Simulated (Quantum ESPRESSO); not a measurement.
# Li2HF (R-3m): modes at Γ and the response to a field

Which modes does Li2HF (R-3m) have at the zone centre?

Program: Quantum ESPRESSO 7.5. Level of theory: DFT LDA, scalar-relativistic, plane waves, GBRV ultrasoft pseudopotentials. Results are calculated unless marked as measured.

The structure was built from a prototype and need not be the compound's stable phase.

### Step 1. The structure

The structure is trigonal, space group R-3m (No. 166). Conventional cell: a = 2.864 Å, b = 2.864 Å, c = 14.033 Å, α = 90.00°, β = 90.00°, γ = 120.00°. Li has 3 H at 2.03 Å and 3 F at 2.03 Å nearest. Nearest to F lie 6 Li at 2.03 Å. H has 6 Li at 2.03 Å nearest. Farther neighbours and most contacts between anions are not listed.

Structure file:

```cif
data_structure
_symmetry_space_group_name_H-M 'R-3m:H'
_symmetry_Int_Tables_number 166
_cell_length_a 2.8644
_cell_length_b 2.8644
_cell_length_c 14.0327
_cell_angle_alpha 90.000
_cell_angle_beta 90.000
_cell_angle_gamma 120.000
_cell_volume 99.71
loop_
_atom_site_label
_atom_site_type_symbol
_atom_site_symmetry_multiplicity
_atom_site_Wyckoff_symbol
_atom_site_fract_x
_atom_site_fract_y
_atom_site_fract_z
_atom_site_occupancy
Li1 Li 6 c 0.66667 0.33333 0.08333 1
F1 F 3 a 0.00000 0.00000 0.00000 1
H1 H 3 b 0.33333 0.66667 0.16667 1
```

### Step 2. A first look

Before anything dear is run, a loose run with smearing shows whether this is a metal and how far the cell is from rest.

Input file probe.in:

```
&control
   calculation = 'scf'
   prefix = 'x'
   outdir = './tmp'
   pseudo_dir = './pseudo'
   tprnfor = .true.
   tstress = .true.
   verbosity = 'high'
/
&system
   ibrav = 0
   nat = 4
   ntyp = 3
   ecutwfc = 45.0
   ecutrho = 270.0
   occupations = 'smearing'
   smearing = 'gaussian'
   degauss = 0.01
/
&electrons
   conv_thr = 1.0d-07
   mixing_beta = 0.7
   electron_maxstep = 100
/
ATOMIC_SPECIES
 Li      6.9400  Li.upf
 F      18.9984  F.upf
 H       1.0080  H.upf
CELL_PARAMETERS angstrom
     1.432201570    0.826881960    4.677550740
    -1.432201570    0.826881960    4.677550740
     0.000000000   -1.653763920    4.677550740
ATOMIC_POSITIONS crystal
 Li     0.750000000   0.750000000   0.750000000
 Li     0.250000000   0.250000000   0.250000000
 F      0.000000000   0.000000000   0.000000000
 H      0.500000000   0.500000000   0.500000000
K_POINTS automatic
 9 9 9 0 0 0
```

Launch:

```bash
OMP_NUM_THREADS=1 mpirun -n 4 pw.x -nk 4 -in probe.in > probe.out
```

Log:

```text
[banners, grids, parts of the stress and lines that vanish by symmetry left out]
Program PWSCF v.7.5
     Message from routine setup:
     using ibrav=0 with symmetry is DISCOURAGED, use correct ibrav instead
[...]
kinetic-energy cutoff     =      45.0000  Ry
     charge density cutoff     =     270.0000  Ry
     scf convergence threshold =      1.0E-07
[...]
Exchange-correlation=  SLA  PZ   NOGX NOGC
                           (   1   1   0   0   0   0   0)
[...]
12 Sym. Ops., with inversion, found
[...]
(     0          1          0      )
                  (     0          0          1      )
[...]
(  0.0000000  1.0000000  0.0000000 )
                  ( -0.0000000  0.0000000  1.0000000 )
[...]
(    -1          0          0      )
                  (     0          0         -1      )
[...]
(     1          0          0      )
[...]
( -0.8660254 -0.5000000  0.0000000 )
                  (  0.0000000 -0.0000000  1.0000000 )
[...]
number of k points=    85  Gaussian smearing, width (Ry)=  0.0100
[...]
End of self-consistent calculation
[...]
the Fermi energy is     3.5279 ev
!    total energy              =     -78.64391072 Ry
[...]
convergence has been achieved in   6 iterations
[...]
atom    1 type  1   force =     0.00000000    0.00000000   -0.00838889
     atom    2 type  1   force =    -0.00000000   -0.00000000    0.00838889
     atom    3 type  2   force =    -0.00000000    0.00000000    0.00000000
     atom    4 type  3   force =    -0.00000000    0.00000000    0.00000000
[...]
Total force =     0.011864     Total SCF correction =     0.000027
[...]
total   stress  (Ry/bohr**3)                   (kbar)     P=      -50.20
[...]
XML data file, charge density, pseudopotentials, collected wavefunctions

   JOB DONE.
```

Elapsed: 8.3 s, on 4 MPI ranks of Arm Neoverse V2, shared host.

Numbers from this step:

* volume per atom: 8.309 Å³
* pressure: -5.020 GPa
* gap on the k-mesh: 4.780 eV

A gap of 4.8 eV opens on this mesh, so the crystal is taken as an insulator; the start stands at -5.0 GPa.

### Step 3. Relaxation

Frequencies change by per cents with a per cent of volume, so the structure is first brought to rest at this level of theory.

relax.in, as its differences from probe.in of step 2:

```diff
@@ -1,3 +1,3 @@
 &control
-   calculation = 'scf'
+   calculation = 'vc-relax'
    prefix = 'x'
@@ -7,3 +7,5 @@
    tstress = .true.
-   verbosity = 'high'
+   forc_conv_thr = 2.0d-05
+   etot_conv_thr = 1.0d-07
+   nstep = 40
 /
@@ -15,10 +17,14 @@
    ecutrho = 270.0
-   occupations = 'smearing'
-   smearing = 'gaussian'
-   degauss = 0.01
+   occupations = 'fixed'
+   nbnd = 9
 /
 &electrons
-   conv_thr = 1.0d-07
+   conv_thr = 1.0d-11
    mixing_beta = 0.7
    electron_maxstep = 100
+/
+&ions
+/
+&cell
+   press_conv_thr = 0.2
 /
```

Launch:

```bash
OMP_NUM_THREADS=1 mpirun -n 4 pw.x -nk 4 -in relax.in > relax.out
```

Log:

```text
[banners, grids, parts of the stress and lines that vanish by symmetry left out]
[banner, memory and clock lines left out]
Program PWSCF v.7.5

[...]
kinetic-energy cutoff     =      45.0000  Ry
     charge density cutoff     =     270.0000  Ry
     scf convergence threshold =      1.0E-11
[...]
energy convergence thresh.=      1.0E-07
     force convergence thresh. =      2.0E-05
     press convergence thresh. =      2.0E-01
     Exchange-correlation=  SLA  PZ   NOGX NOGC
                           (   1   1   0   0   0   0   0)
[...]
12 Sym. Ops., with inversion, found
[...]
number of k points=    85
[...]
End of self-consistent calculation
[...]
highest occupied, lowest unoccupied level (ev):     1.6313    6.4115
!    total energy              =     -78.64391074 Ry
[...]
convergence has been achieved in  12 iterations
[...]
atom    1 type  1   force =    -0.00000000    0.00000000   -0.00841154
     atom    2 type  1   force =    -0.00000000    0.00000000    0.00841154
     atom    3 type  2   force =    -0.00000000   -0.00000000   -0.00000000
     atom    4 type  3   force =     0.00000000    0.00000000    0.00000000
     Total force =     0.011896     Total SCF correction =     0.000000
[...]
total   stress  (Ry/bohr**3)                   (kbar)     P=      -50.38
[...]
number of bfgs steps    =   0
[...]
CELL_PARAMETERS (angstrom)
[...]
ATOMIC_POSITIONS (crystal)
Li               0.7496827973        0.7496827973        0.7496827973
Li               0.2503172027        0.2503172027        0.2503172027
F               -0.0000000000       -0.0000000000        0.0000000000
H                0.5000000000        0.5000000000        0.5000000000
[...]
New effective cutoffs (rho, wfc):  274.89   45.81
[...]
End of self-consistent calculation
[...]
highest occupied, lowest unoccupied level (ev):     1.8266    6.6474
!    total energy              =     -78.64578007 Ry
[...]
convergence has been achieved in   7 iterations
[...]
atom    1 type  1   force =     0.00000000    0.00000000   -0.00623846
     atom    2 type  1   force =    -0.00000000   -0.00000000    0.00623846
     atom    3 type  2   force =     0.00000000    0.00000000    0.00000000
     atom    4 type  3   force =     0.00000000    0.00000000    0.00000000
     Total force =     0.008823     Total SCF correction =     0.000001
[...]
total   stress  (Ry/bohr**3)                   (kbar)     P=      -38.80
[...]
number of bfgs steps    =   1
[...]
CELL_PARAMETERS (angstrom)
[...]
ATOMIC_POSITIONS (crystal)
[...]
New effective cutoffs (rho, wfc):  282.49   47.10
[...]
End of self-consistent calculation
[...]
highest occupied, lowest unoccupied level (ev):     2.1281    7.0096
!    total energy              =     -78.64754800 Ry
[...]
convergence has been achieved in   6 iterations
[...]
atom    1 type  1   force =     0.00000000   -0.00000000   -0.00269174
     atom    2 type  1   force =    -0.00000000    0.00000000    0.00269174
     atom    3 type  2   force =     0.00000000    0.00000000    0.00000000
     atom    4 type  3   force =     0.00000000    0.00000000    0.00000000
     Total force =     0.003807     Total SCF correction =     0.000002
[...]
total   stress  (Ry/bohr**3)                   (kbar)     P=      -18.85
[...]
highest occupied, lowest unoccupied level (ev):     2.3800    7.3076
!    total energy              =     -78.64801003 Ry
[...]
convergence has been achieved in   6 iterations
[...]
Total force =     0.000181     Total SCF correction =     0.000000
[...]
total   stress  (Ry/bohr**3)                   (kbar)     P=       -0.12
[...]
number of bfgs steps    =   6
[...]
highest occupied, lowest unoccupied level (ev):     2.3810    7.3079
!    total energy              =     -78.64801055 Ry
[...]
convergence has been achieved in   6 iterations
[...]
Total force =     0.000037     Total SCF correction =     0.000000
[...]
total   stress  (Ry/bohr**3)                   (kbar)     P=       -0.02
[...]
number of bfgs steps    =   7
[...]
small trust_radius: resetting bfgs history
[...]
New effective cutoffs (rho, wfc):  289.37   48.29
[...]
highest occupied, lowest unoccupied level (ev):     2.3810    7.3080
!    total energy              =     -78.64801056 Ry
[...]
convergence has been achieved in   4 iterations
[...]
Total force =     0.000031     Total SCF correction =     0.000000
[...]
total   stress  (Ry/bohr**3)                   (kbar)     P=       -0.02
[...]
number of bfgs steps    =   8
[...]
WARNING: bfgs curvature condition failed, Theta= 0.967
     Message from routine bfgs :: compute_trust_radius:
[...]
small trust_radius: resetting bfgs history
[...]
CELL_PARAMETERS (angstrom)
[...]
ATOMIC_POSITIONS (crystal)
[...]
New effective cutoffs (rho, wfc):  289.37   48.29
[...]
End of self-consistent calculation
[...]
highest occupied, lowest unoccupied level (ev):     2.3809    7.3080
!    total energy              =     -78.64801056 Ry
[...]
convergence has been achieved in   4 iterations
[...]
atom    1 type  1   force =     0.00000000    0.00000000    0.00001851
     atom    2 type  1   force =     0.00000000   -0.00000000   -0.00001851
     atom    3 type  2   force =    -0.00000000   -0.00000000    0.00000000
     atom    4 type  3   force =     0.00000000    0.00000000   -0.00000000
     Total force =     0.000026     Total SCF correction =     0.000000
[...]
total   stress  (Ry/bohr**3)                   (kbar)     P=       -0.01
[...]
bfgs converged in  10 scf cycles and   9 bfgs steps
[...]
End of BFGS Geometry Optimization
     Final enthalpy           =     -78.6480105564 Ry
     File ./tmp/x.bfgs deleted, as requested
[...]
CELL_PARAMETERS (angstrom)
[...]
ATOMIC_POSITIONS (crystal)
[...]
F               -0.0000000000        0.0000000000        0.0000000000
H                0.5000000000        0.5000000000        0.5000000000
[...]
Final scf calculation at the relaxed structure.
[...]
kinetic-energy cutoff     =      45.0000  Ry
     charge density cutoff     =     270.0000  Ry
     scf convergence threshold =      1.0E-13
[...]
press convergence thresh. =      2.0E-01
     Exchange-correlation=  SLA  PZ   NOGX NOGC
                           (   1   1   0   0   0   0   0)
[...]
12 Sym. Ops., with inversion, found
[...]
number of k points=    85
[...]
End of self-consistent calculation
[...]
highest occupied, lowest unoccupied level (ev):     2.3809    7.3080
!    total energy              =     -78.64799474 Ry
[...]
convergence has been achieved in  12 iterations
[...]
atom    1 type  1   force =    -0.00000000    0.00000000    0.00001555
     atom    2 type  1   force =     0.00000000   -0.00000000   -0.00001555
     atom    3 type  2   force =    -0.00000000    0.00000000    0.00000000
     atom    4 type  3   force =     0.00000000   -0.00000000   -0.00000000
     Total force =     0.000022     Total SCF correction =     0.000000
[...]
total   stress  (Ry/bohr**3)                   (kbar)     P=       -0.05
[...]
XML data file, charge density, pseudopotentials, collected wavefunctions
```

Wall time 77 s (4 MPI ranks).

Step by step:

```
step  energy less that of the first step (eV)  largest force (eV/Å)  pressure (GPa)  volume (Å³)
   1                                   0.0000                0.2163           -5.04        33.24
   2                                  -0.0254                0.1604           -3.88        32.39
   3                                  -0.0495                0.0692           -1.89        31.16
   4                                  -0.0556                0.0210            0.23        30.08
   5                                  -0.0557                0.0088           -0.01        30.19
   6                                  -0.0557                0.0065           -0.02        30.20
   7                                  -0.0558                0.0033           -0.01        30.19
   8                                  -0.0558                0.0007            0.00        30.18
   9                                  -0.0558                0.0006            0.00        30.18
  10                                  -0.0558                0.0005            0.00        30.18
  11                                  -0.0556                0.0004           -0.01        30.18
```

```
conventional cell, symmetrised  before   after  change
                         a (Å)   2.864   2.765  -3.5 %
                         b (Å)   2.864   2.765  -3.5 %
                         c (Å)  14.033  13.679  -2.5 %
              volume (Å³/atom)    8.31    7.55  -9.2 %
```

The atoms that moved most (Å, as changes of fractional coordinates times the final cell):

```
atom     dx     dy      dz  length
 Li1  0.000  0.000  -0.014   0.014
 Li2  0.000  0.000   0.014   0.014
```

The last row of the table of steps is pw.x's closing run on a basis chosen anew for the final cell, so its energy can jump.

Numbers from this step:

```yaml
volume_per_atom: 7.546 Å³
pressure: -0.005333 GPa
gap_on_the_k_mesh: 4.927 eV
```

The volume changes by -9.2 % from the cell with which this run began.

### Step 4. Ground state

The response is built on this ground state, so it is converged far tighter than an energy would need. With a gap, occupations are fixed, which also allows the response to an electric field.

Input file scf.in:

```
&control
   calculation = 'scf'
   prefix = 'x'
   outdir = './tmp'
   pseudo_dir = './pseudo'
   tprnfor = .true.
   tstress = .true.
/
&system
   ibrav = 0
   nat = 4
   ntyp = 3
   ecutwfc = 45.0
   ecutrho = 270.0
   occupations = 'fixed'
   nbnd = 9
/
&electrons
   conv_thr = 1.0d-12
   mixing_beta = 0.7
   electron_maxstep = 100
/
ATOMIC_SPECIES
 Li      6.9400  Li.upf
 F      18.9984  F.upf
 H       1.0080  H.upf
CELL_PARAMETERS angstrom
     1.382370312    0.798111872    4.559647219
    -1.382370312    0.798111872    4.559647219
     0.000000000   -1.596223744    4.559647219
ATOMIC_POSITIONS crystal
 Li     0.748959581   0.748959581   0.748959581
 Li     0.251040419   0.251040419   0.251040419
 F      0.000000000   0.000000000   0.000000000
 H      0.500000000   0.500000000   0.500000000
K_POINTS automatic
 9 9 9 0 0 0
```

Launch:

```bash
OMP_NUM_THREADS=1 mpirun -n 4 pw.x -nk 4 -in scf.in > scf.out
```

Log:

```text
[banners, grids, parts of the stress and lines that vanish by symmetry left out]
[banner, memory and clock lines left out]
Program PWSCF v.7.5

[...]
kinetic-energy cutoff     =      45.0000  Ry
     charge density cutoff     =     270.0000  Ry
     scf convergence threshold =      1.0E-12
[...]
Exchange-correlation=  SLA  PZ   NOGX NOGC
                           (   1   1   0   0   0   0   0)
[...]
12 Sym. Ops., with inversion, found
[...]
number of k points=    85
[...]
End of self-consistent calculation
[...]
highest occupied, lowest unoccupied level (ev):     2.3809    7.3080
!    total energy              =     -78.64799474 Ry
[...]
convergence has been achieved in  11 iterations
[...]
atom    1 type  1   force =    -0.00000000    0.00000000    0.00001561
     atom    2 type  1   force =     0.00000000   -0.00000000   -0.00001561
     atom    3 type  2   force =     0.00000000    0.00000000    0.00000000
     atom    4 type  3   force =     0.00000000   -0.00000000   -0.00000000
     Total force =     0.000022     Total SCF correction =     0.000000
[...]
total   stress  (Ry/bohr**3)                   (kbar)     P=       -0.05
[...]
XML data file, charge density, pseudopotentials, collected wavefunctions
```

Wall time 8 s (4 MPI ranks); 32 s of CPU time.

The cell stands at -0.0053 GPa, close enough for phonons.

(Part 1 of 3 ends here.)

[Host names and launcher messages were left out of these logs when they were recorded.]

[Logs are printed without paths, hosts, clocks, repeated set-up lines and the standing remarks that a program may print on its own settings, such as how far it seeks lower states.]

[Hosts, paths, dates, database ids (printed as entryN), source tags and the programs' standing remarks are cut or masked in the printed files.]
